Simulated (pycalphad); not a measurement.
All values are pycalphad results on the COST 507 light-alloy database (1999) (1 atm), not direct measurements. No gas phase is included, though pure Al would boil below 3050 K. The data set is of 1999 and partly superseded. Kinetics are ignored, which matters at the lower temperatures.

### Question
How does the equilibrium phase assembly of Ta-0.398Al (wt.%) change on cooling from 3050 K to 550 K?

### Answer
| T (K) | phases above | phases below |
|---|---|---|
| 2910.1 | BCC_A2 + LIQUID | BCC_A2 |
| 1269.4 | BCC_A2 | BCC_A2 + SIGMA |
Changes were sought between steps of 100 K, so a narrower field can be missed. At the top of the range, 3050 K, the alloy is not yet fully liquid: it holds BCC_A2 + LIQUID.

Database names, with the compositions (at.%) that they take in these runs: SIGMA: Ta 73 Al 27. BCC_A2 is bcc.
